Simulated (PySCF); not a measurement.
Gas-phase reaction: 2 CH₃SiH₂ = H₃SiCCH + 5 H + SiH

Method: PySCF energies plus ideal-gas RRHO corrections (1 bar). † marks an energy on the PBE0/def2-TZVP geometry and frequencies; other levels use their own. CCSD(T) freezes the core. 6-31G* has spherical d functions here. Open shells (unrestricted): CH₃SiH₂ (multiplicity 2), H (multiplicity 2), SiH (multiplicity 2, electronic degeneracy 4); the rest are closed-shell singlets. Spin-orbit splitting is ignored; it lowers the true energy and changes the entropy of SiH. B3LYP is the form with VWN-RPA correlation. CH₃SiH₂: computed as isolated molecules; such fragments, hydroxides, amides, oligomers or adducts are transient or little studied in the gas. CCSD(T) isn't extrapolated to the basis-set limit; its ΔH°(298 K) is 1353.1 kJ in def2-SVP and 1396.9 kJ in def2-TZVPP. The harmonic model lacks anharmonicity and excited electronic states, which grow with temperature; levels with a mode under 35 cm⁻¹ are left out. Internal rotation in CH₃SiH₂ is treated as a harmonic vibration of one conformer, which makes the entropy rough. Warning, large T1 diagnostic: SiH (CCSD(T)/def2-TZVPP†).

ΔH° and ΔS° at 298 K: B3LYP/6-31G* 1428 kJ, 504 J/K; B3LYP/def2-TZVP† 1413 kJ, 504 J/K; CCSD(T)/def2-TZVPP† 1397 kJ, 504 J/K; HF/6-31G* 1155 kJ, 504 J/K.

Task: With the heat capacities included, give log10 K (1 bar) at 500, 600, 800, 1000, 2500 K from B3LYP/6-31G*, B3LYP/def2-TZVP†, CCSD(T)/def2-TZVPP†, HF/6-31G*.

Result: 
```json
[
 {"T (K)": "500", "B3LYP/6-31G*": "-122.5", "B3LYP/def2-TZVP†": "-120.8", "CCSD(T)/def2-TZVPP†": "-119.2", "HF/6-31G*": "-93.9"},
 {"T (K)": "600", "B3LYP/6-31G*": "-97.3", "B3LYP/def2-TZVP†": "-95.9", "CCSD(T)/def2-TZVPP†": "-94.5", "HF/6-31G*": "-73.5"},
 {"T (K)": "800", "B3LYP/6-31G*": "-65.7", "B3LYP/def2-TZVP†": "-64.7", "CCSD(T)/def2-TZVPP†": "-63.6", "HF/6-31G*": "-47.8"},
 {"T (K)": "1000", "B3LYP/6-31G*": "-46.6", "B3LYP/def2-TZVP†": "-45.8", "CCSD(T)/def2-TZVPP†": "-45.0", "HF/6-31G*": "-32.3"},
 {"T (K)": "2500", "B3LYP/6-31G*": "-0.5", "B3LYP/def2-TZVP†": "-0.2", "CCSD(T)/def2-TZVPP†": "0.1", "HF/6-31G*": "5.4"}
]
```
